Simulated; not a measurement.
## How many bands does the GW gap of HfSeS (1T monolayer) need?

Wanted: a G0W0 gap for HfSeS (1T monolayer) that is converged in bands and cutoff, or an estimate of the limit.

Program: an electronic-structure code. Level of theory: G0W0 on PBE, plane waves, PAW; PAW set soft_1. Results are calculated unless marked as measured.

## (1) Starting point

The cell holds 3 atoms: 1 Hf, 1 S and 1 Se. Its edges and angles: a = 3.681 Å, b = 3.681 Å, c = 29.300 Å, α = 90.0°, β = 90.0°, γ = 120.0°. Vacuum lies along c.

The structure was relaxed with PBE-D3(BJ). The runs that relaxed it are not among those shown. Spin-orbit coupling is left out unless a step names it. The Coulomb interaction is cut off across the vacuum.

## (2) 205 empty bands, screening to 41 eV

G0W0 replaces the xc potential by the self-energy, built once from these orbitals. Only a window of levels is corrected, while the sums run over the empty bands that the input names. This step takes PAW set soft_1 files.

input.yaml reads:

```yaml
crystal:
  lattice:
    - [3.6814480562, 0.0, 0.0]
    - [-1.8407240281, 3.1882275394, 0.0]
    - [0.0, 0.0, 29.3]
  atoms:
    - { symbol: Hf, position: [0.0, 0.0, 0.5039568826] }
    - { symbol: S, position: [0.3333333333, 0.6666666667, 0.5516830129] }
    - { symbol: Se, position: [0.6666666667, 0.3333333333, 0.4483169871] }
  periodic: [true, true, false]
kpoints:
  mp_grid: { grid: [6, 6, 1] }
hamiltonian:
  xc: pbe
  pseudopotentials: { kind: paw, paw: { folder: soft_1 } }
scf:
  occupations: { method: fixed }
gw:
  n_empty_bands: 205
  ecut_chi: 41
  qp_bands: [v2, c2]
  qp_kpoints: band_edges
  screening: { model: contour_deformation }
```

Run with:

```sh
$ dft run input.yaml --threads 4 --pin off --max-ram 17510MiB --backend cpu --events-out ev --progress --plain --runs-dir out
```

Numbers of over 12 decimals in the logs are rounded to 6 here.

Output:

```text
Engine: dft, aarch64-unknown-linux-gnu
Pseudopotentials: kind: paw
Pseudopotential: Hf, paw, valence charge 26, recommended cutoff 420 eV (normal), soft_1/Hf.paw
Pseudopotential: S, paw, valence charge 6, recommended cutoff 420 eV (normal), soft_1/S.paw
Pseudopotential: Se, paw, valence charge 16, recommended cutoff 420 eV (normal), soft_1/Se.paw
Functional definition: PBE
  parameter kappa = 0.804
  parameter beta = 0.066725
  exchange = pbe_x(kappa = kappa, mu = beta*pi^2/3)
  correlation = pbe_c(beta = beta)
Crystal: 3 atoms, lattice volume = 343.903 Å³
Basis set: ecut = 420 eV, 6733 PW (Γ)
Bands: 29, of which v1, the nominal top of the filled ones, is band 24 counted from 1 (23 counted from 0)
Symmetry: 6 space group operations
Space group: P3m1 (ITA 156), of the structure as read, at distance tolerance 7.0e-5 Å
k-points: 7 of 36 (time reversal used)
Non-local potential: Hf, projectors of the file, l = 0: 3, l = 1: 2, l = 2: 2, l = 3: 3
Non-local potential: S, projectors of the file, l = 0: 2, l = 1: 2, l = 2: 1
Non-local potential: Se, projectors of the file, l = 0: 2, l = 1: 2, l = 2: 3, l = 3: 1
PAW form: soft (Blöchl's): semilocal exchange-correlation on the pseudo side does not see the compensation charge
PAW one-centre angular grid: Hf, 590 points (default); XC on 64 Gauss nodes
PAW one-centre angular grid: S, 110 points (default); XC on 64 Gauss nodes
PAW one-centre angular grid: Se, 590 points (default); XC on 64 Gauss nodes
Initial density: superposition of atomic densities (neutral atoms: chi_scale 0, normalization atom)
Initial wavefunctions: pseudopotential atomic-orbital guess
Functional: x = pbe(κ = 0.804, μ = 0.219515), c = pbe(β = 0.066725)
SCF iter   1: F=—  HF=-22098.432790 eV  |F-HF|=—  |Δ(HF+E_count)|=         —  Δρ=2.15e-2  dr2=2.57e0  ethr=3.10e-3  ⟨swp⟩=6.7  Hψ=928  notcnv=0  defer=19
preconditioner: auto → Resta (q_TF=auto, 1.965 Å⁻¹)  ε∞=1.9  [insulator: Δε(μ)=1.525 eV  Ē_g=11.865 eV  n_scr=18 (ndim 8)  ℏωp=11.0 eV  f_vac=0.770  ε∞_Penn≈1.9  vacuum switching on, ρ_ref=1.0e-2 e/Å³]
SCF iter   2: F=—  HF=-22097.773677 eV  |F-HF|=—  |Δ(HF+E_count)|=   6.59e-1  Δρ=8.94e-3  dr2=4.18e-1  ethr=3.10e-3  ⟨swp⟩=4.9  Hψ=499  notcnv=0  defer=17
SCF iter   3: F=—  HF=-22097.711503 eV  |F-HF|=—  |Δ(HF+E_count)|=   6.22e-2  Δρ=5.00e-3  dr2=1.19e-1  ethr=8.71e-4  ⟨swp⟩=4.1  Hψ=412  notcnv=0  defer=21
SCF iter   4: F=—  HF=-22097.703077 eV  |F-HF|=—  |Δ(HF+E_count)|=   8.43e-3  Δρ=2.23e-3  dr2=4.75e-2  ethr=2.47e-4  ⟨swp⟩=4.0  Hψ=405  notcnv=0  defer=21
SCF iter   5: F=—  HF=-22097.703094 eV  |F-HF|=—  |Δ(HF+E_count)|=   1.70e-5  Δρ=1.36e-3  dr2=2.79e-2  ethr=9.90e-5  ⟨swp⟩=4.0  Hψ=312  notcnv=0  defer=21
SCF iter   6: F=—  HF=-22097.701078 eV  |F-HF|=—  |Δ(HF+E_count)|=   2.02e-3  Δρ=6.54e-4  dr2=5.91e-3  ethr=5.81e-5  ⟨swp⟩=2.6  Hψ=272  notcnv=0  defer=21
SCF iter   7: F=—  HF=-22097.700730 eV  |F-HF|=—  |Δ(HF+E_count)|=   3.47e-4  Δρ=1.67e-4  dr2=3.42e-4  ethr=1.23e-5  ⟨swp⟩=3.3  Hψ=305  notcnv=0  defer=21
SCF iter   8: F=—  HF=-22097.700777 eV  |F-HF|=—  |Δ(HF+E_count)|=   4.70e-5  Δρ=5.80e-5  dr2=8.45e-6  ethr=7.13e-7  ⟨swp⟩=2.6  Hψ=339  notcnv=0  defer=21
SCF iter   9: F=—  HF=-22097.700779 eV  |F-HF|=—  |Δ(HF+E_count)|=   1.78e-6  Δρ=3.72e-5  dr2=7.75e-6  ethr=1.76e-8  ⟨swp⟩=3.7  Hψ=489  notcnv=0  defer=20
SCF iter  10: F=—  HF=-22097.700778 eV  |F-HF|=—  |Δ(HF+E_count)|=   1.49e-6  Δρ=1.44e-5  dr2=1.82e-6  ethr=1.61e-8  ⟨swp⟩=2.3  Hψ=349  notcnv=0  defer=20
SCF iter  11: F=-22097.700777 eV  HF=-22097.700777 eV  |F-HF|=1.05e-7  |Δ(HF+E_count)|=   3.07e-7  Δρ=2.81e-6  dr2=8.20e-8  ethr=2.08e-10  ⟨swp⟩=17.4  Hψ=1349  notcnv=0
SCF 1 converged in 11 iterations: F = -22097.700777 eV  dr2 = 8.20e-8
  greatest PAW one-centre occupation: 1.000 electrons in one spin orbital (limit 2), on the Se atom at site 2 (counted from 0), in its partial waves of l = 2
NSCF: frozen V_eff on 7 k-points
G₀W₀ screening: q 1/7
[... further progress lines ...]
SCF converged after 11 iterations
Free energy (F): -22097.700777 eV
Harris-Foulkes:  -22097.700777 eV  (|F-HF|=1.05e-7)
Internal energy: -22097.700777 eV  (E = F + TS)
E sigma→0 (E₀):  -22097.700777 eV
Fermi energy:    -5.728730 eV
--- Per-component energies (eV) ---
  E_band       = -1306.129237
  E_kinetic    = 621.340145
  E_local      = -117451.942777  (includes V_loc(G=0)·N_el)
  E_nonlocal   = -259.476322
  E_hartree    = 58233.823780
  E_xc         = -440.155651
  E_vxc        = -427.299266  (∫ρ·V_xc dr)
  E_paw        = -10435.827867  (= ΣΔE_a)
  E_vpaw       = -256.372077  (= ΣTr[D̂ρ^β])
  E_aug_tail   = -0.000293  (compensation charges beyond the density's cutoff)
  E_ewald      = 47634.538208
  E_smearing   = -0.000000  (= −TS)
  E_closure    = -0.000000  (closes the sum)
  Σ components = -22097.700777   (vs F -22097.700777, Δ=0.00e0)
--- Band table (eV; the first three rows and the last of 7) ---
  k-point 0: bands = [... 20 lower, -8.6033, -6.9918, -5.7287, -5.7287, -4.1353, -4.1353, -3.5455, -1.1828, ... 1 higher]
  k-point 1: bands = [... 20 lower, -8.4911, -7.4132, -6.5714, -6.3595, -4.2904, -3.3511, -2.9827, -1.4449, ... 1 higher]
  k-point 2: bands = [... 20 lower, -8.5966, -8.4231, -6.9844, -6.8232, -4.8099, -2.5402, -2.3738, -0.6354, ... 1 higher]
  k-point 6: bands = [... 20 lower, -9.3027, -8.0345, -7.9180, -7.8257, -3.3942, -2.8256, -2.5691, -0.5238, ... 1 higher]
--- G₀W₀: contour deformation, 7 samples at zero and on the imaginary axis and 2 off it, 36 q-points, 205 empty bands' worth ---
  eigenvalues of the whole cell's RPA ε∞ on this k-mesh (on a slab, of 1 + 4πα/V) = 1.1625, 4.1055, 4.1055; static W/v taken at q = 0 is 0.461114
  gw.qp_kpoints: band_edges: 6 of 7 stored k-points solved, in 1 pass; an edge of the gap read off the rows below is read off those points alone
    valence top: of the k-points left out ik 5 came nearest to being solved in a further pass, in band 24 (counted from 1, as in the quasiparticle table): it holds the edge there only if its correction is more favourable than any solved in that band by at least 1.583 eV; those differ by 0.148 eV
    conduction bottom: of the k-points left out ik 5 came nearest to being solved in a further pass, in band 25 (counted from 1, as in the quasiparticle table): it holds the edge there only if its correction is more favourable than any solved in that band by at least 0.914 eV; those differ by 0.122 eV
    ik  band        ε_KS         Σx   Σc(E_QP)       V_xc       Z   E_QP_lin       E_QP  E_QP is
     0    23     -5.7287   -18.0829     1.7884   -16.1329  0.7247    -5.8913    -5.8903  root
     0    24     -5.7287   -18.0829     1.7884   -16.1329  0.7247    -5.8913    -5.8903  root
     0    25     -4.1353   -10.8320    -4.2301   -15.8933  0.7164    -3.2648    -3.3041  root
     0    26     -4.1353   -10.8320    -4.2301   -15.8933  0.7164    -3.2648    -3.3041  root
     1    23     -6.5714   -17.4073     2.2411   -14.8577  0.7107    -6.8842    -6.8799  root
     1    24     -6.3595   -17.5077     1.6980   -15.6148  0.7175    -6.5560    -6.5543  root
     1    25     -4.2904   -10.4658    -4.0143   -15.2620  0.7186    -3.4754    -3.5086  root
     1    26     -3.3511   -11.3267    -4.3371   -16.4989  0.7023    -2.4739    -2.5161  root
     2    23     -6.9844   -17.6188     2.3937   -14.9121  0.7014    -7.3021    -7.2973  root
     2    24     -6.8232   -17.7470     2.1001   -15.3753  0.7109    -7.0983    -7.0949  root
     2    25     -4.8099   -10.0736    -3.7066   -14.5025  0.7240    -4.0611    -4.0877  root
     2    26     -2.5402   -11.3571    -5.0089   -17.2572  0.6881    -1.6028    -1.6489  root
     3    23     -7.3728   -17.5645     2.5624   -14.6319  0.6941    -7.7501    -7.7429  root
     3    24     -6.8618   -17.9705     2.2811   -15.3915  0.7107    -7.1639    -7.1596  root
     3    25     -4.9844   -10.2387    -3.5389   -14.4870  0.7242    -4.2492    -4.2749  root
     3    26     -2.1920   -11.7336    -5.3632   -18.0391  0.6826    -1.1967    -1.2496  root
     4    23     -7.3486   -17.2996     2.0940   -14.9491  0.6969    -7.6087    -7.6052  root
     4    24     -6.6649   -17.8008     2.3352   -15.1745  0.7081    -6.9599    -6.9560  root
     4    25     -3.9130   -10.3643    -4.2307   -15.3737  0.7102    -3.0993    -3.1343  root
     4    26     -3.4901   -10.7051    -4.0038   -15.4793  0.7061    -2.6862    -2.7197  root
     6    23     -7.9180   -17.6653     2.8953   -14.3732  0.6842    -8.3233    -8.3148  root
     6    24     -7.8257   -17.8221     2.6268   -14.8859  0.6793    -8.1418    -8.1351  root
     6    25     -3.3942   -10.2343    -4.7079   -15.7594  0.7055    -2.5383    -2.5771  root
     6    26     -2.8256   -11.0292    -4.6100   -16.4793  0.6925    -1.9384    -1.9855  root
```

Run time: 71 s. Hardware: 4 threads of Arm Neoverse V2, shared host; peak memory 2 GiB; 3.5 min of CPU time.

Reading the cycles: dr2 is the Hartree energy of the density residual (eV), the measure of convergence; HF is the Harris–Foulkes estimate of the energy, which meets the free energy F at convergence.

Numbers from this step:

* bands summed: 229
* plane waves in the screening matrix: 181
* q-points in the mesh: 36
* G0W0 gap on the mesh: 1.615 eV
* k of the valence top: 0, 0, 0
* k of the conduction bottom: 0, -0.5, 0
* starting gap on the mesh: 0.7444 eV
* Z at the valence top: 0.7247
* Z at the conduction bottom: 0.7242
* least direct G0W0 gap on the computed points: 2.586 eV

The gap on the mesh goes from 0.74 eV to 1.62 eV, a correction of +0.87 eV. Between the two edge states, bare exchange in place of the xc potential would open the gap by 6.20 eV, and correlation takes back 5.33 eV.

## (3) 507 empty bands, screening to 75 eV

Another rung: the empty bands reach about as high as the screening cutoff, so the two stay in balance.

Edit input.yaml of step 2 so:

```diff
@@ -17,5 +17,6 @@
   occupations: { method: fixed }
+  convergence: { dr2_threshold: 1.0e-10 }
 gw:
-  n_empty_bands: 205
-  ecut_chi: 41
+  n_empty_bands: 507
+  ecut_chi: 75.0
   qp_bands: [v2, c2]
```

Output:

```text
[...]
Crystal: 3 atoms, lattice volume = 343.903 Å³
Basis set: ecut = 420 eV, 6733 PW (Γ)
Bands: 29, of which v1, the nominal top of the filled ones, is band 24 counted from 1 (23 counted from 0)
[... 1 set-up line left out ...]
[...]
k-points: 7 of 36 (time reversal used)
[...]
SCF iter   1: F=—  HF=-22098.432790 eV  |F-HF|=—  |Δ(HF+E_count)|=         —  Δρ=2.15e-2  dr2=2.57e0  ethr=3.10e-3  ⟨swp⟩=6.7  Hψ=928  notcnv=0  defer=19
[...]
SCF iter  15: F=-22097.700777 eV  HF=-22097.700777 eV  |F-HF|=7.28e-11  |Δ(HF+E_count)|=  5.46e-11  Δρ=4.80e-8  dr2=1.45e-11  ethr=1.00e-12  ⟨swp⟩=18.6  Hψ=1089  notcnv=0
SCF 1 converged in 15 iterations: F = -22097.700777 eV  dr2 = 1.45e-11
[...]
NSCF: frozen V_eff on 7 k-points
G₀W₀ screening: q 1/7
[... further progress lines ...]
SCF converged after 15 iterations
Free energy (F): -22097.700777 eV
[...]
Internal energy: -22097.700777 eV  (E = F + TS)
E sigma→0 (E₀):  -22097.700777 eV
Fermi energy:    -5.728651 eV
[...]
--- Band table (eV; the first three rows and the last of 7) ---
  k-point 0: bands = [... 20 lower, -8.6033, -6.9917, -5.7287, -5.7287, -4.1352, -4.1352, -3.5454, -1.1828, ... 1 higher]
  k-point 1: bands = [... 20 lower, -8.4911, -7.4131, -6.5713, -6.3594, -4.2903, -3.3511, -2.9826, -1.4449, ... 1 higher]
  k-point 2: bands = [... 20 lower, -8.5965, -8.4231, -6.9843, -6.8231, -4.8099, -2.5401, -2.3737, -0.6353, ... 1 higher]
  k-point 6: bands = [... 20 lower, -9.3026, -8.0345, -7.9180, -7.8256, -3.3942, -2.8256, -2.5690, -0.5237, ... 1 higher]
[...]
0    23     -5.7287   -18.0830     1.4944   -16.1329  0.7175    -6.1931    -6.1842  root
     0    24     -5.7287   -18.0830     1.4944   -16.1329  0.7175    -6.1931    -6.1842  root
     0    25     -4.1352   -10.8320    -4.4538   -15.8932  0.7107    -3.5087    -3.5277  root
     0    26     -4.1352   -10.8320    -4.4538   -15.8932  0.7107    -3.5087    -3.5277  root
     1    23     -6.5713   -17.4073     1.9966   -14.8577  0.7037    -7.1400    -7.1244  root
     1    24     -6.3594   -17.5077     1.4306   -15.6148  0.7111    -6.8314    -6.8216  root
     1    25     -4.2903   -10.4658    -4.2301   -15.2619  0.7133    -3.7083    -3.7243  root
     1    26     -3.3511   -11.3267    -4.5800   -16.4989  0.6967    -2.7394    -2.7589  root
[...]
6    23     -7.9180   -17.6653     2.6852   -14.3732  0.6783    -8.5460    -8.5248  root
     6    24     -7.8256   -17.8221     2.4022   -14.8859  0.6724    -8.3807    -8.3596  root
     6    25     -3.3942   -10.2342    -4.9276   -15.7594  0.7011    -2.7773    -2.7966  root
     6    26     -2.8256   -11.0291    -4.8486   -16.4793  0.6862    -2.2016    -2.2240  root
```

Wall time 5.8 min (4 threads); peak memory 5.5 GiB.

Numbers from this step:

* bands summed: 531
* plane waves in the screening matrix: 539
* q-points in the mesh: 36
* G0W0 gap on the mesh: 1.707 eV
* k of the valence top: 0, 0, 0
* k of the conduction bottom: 0, -0.5, 0
* starting gap on the mesh: 0.7444 eV
* Z at the valence top: 0.7175
* Z at the conduction bottom: 0.7191
* least direct G0W0 gap on the computed points: 2.656 eV

Against the run with 6×6×1 mesh, 205 empty bands, screening to 41 eV, PAW set soft_1 files, the gap moves by +0.09 eV.

## (4) Convergence and cost

Times are wall times on 4 threads of Arm Neoverse V2, shared host. The host was busy with other work, so they are no guide to cost.

| mesh | files | frequency | bands summed | cutoff (eV) | start (eV) | G0W0 (eV) | time | host memory (GiB) |
| --- | --- | --- | --- | --- | --- | --- | --- | --- |
| 6×6×1 | PAW set soft_1 | contour deformation | 229 | 41 | 0.744 | 1.615 | 71 s | 2.0 |
| 6×6×1 | PAW set soft_1 | contour deformation | 531 | 75 | 0.744 | 1.707 | 5.8 min | 5.5 |

How the two edges are built up, in eV (the quasiparticle level is the starting level plus Σx plus Σc less Vxc):

| run | edge | start | Σx | Σc | Vxc | Z | QP |
| --- | --- | --- | --- | --- | --- | --- | --- |
| 229 bands | valence top | -5.73 | -18.08 | 1.79 | -16.13 | 0.72 | -5.89 |
| 229 bands | conduction bottom | -4.98 | -10.24 | -3.54 | -14.49 | 0.72 | -4.27 |
| 531 bands | valence top | -5.73 | -18.08 | 1.49 | -16.13 | 0.72 | -6.18 |
| 531 bands | conduction bottom | -4.98 | -10.24 | -3.74 | -14.49 | 0.72 | -4.48 |

## (5) Results

```json
{
  "229 bands, 41 eV": "1.615 eV",
  "531 bands, 75 eV": "1.707 eV",
  "estimated limit in bands and cutoff": "1.78 eV",
  "mesh and start": "6×6×1, PBE"
}
```

In words: A line in one over the bands through the two rungs gives 1.78 eV, +0.07 eV from the top rung; with two points alone it is an unchecked estimate. The rungs stand 0.16 eV (229 bands) and 0.07 eV (531 bands) from it. From 229 to 531 bands the gap moves by +0.09 eV while the time grows 4.9-fold. Σc changes by −0.29 eV at the valence top and −0.20 eV at the conduction bottom, so the levels themselves move more than the gap between them. The mesh in the plane is coarse for a sheet; gap and any exciton binding can still move on denser ones. The many-body steps are scalar-relativistic: spin-orbit coupling is not in them.

[Paths, hosts, dates, memory and timing lines, banners, echoed tables and standing remarks are left out of the program output.]

[Logs are printed without paths, hosts, clocks, repeated set-up lines and the standing remarks that a program may print on its own settings, such as how far it seeks lower states.]

[Runs of the session that timed out or met a known fault of the program may be left out.]

[Cells called generated may have been cut or substituted from an entry of the Crystallography Open Database or the Materials Project.]

[Hosts, paths, dates, database ids (printed as entryN), source tags and the programs' standing remarks are cut or masked in the printed files.]
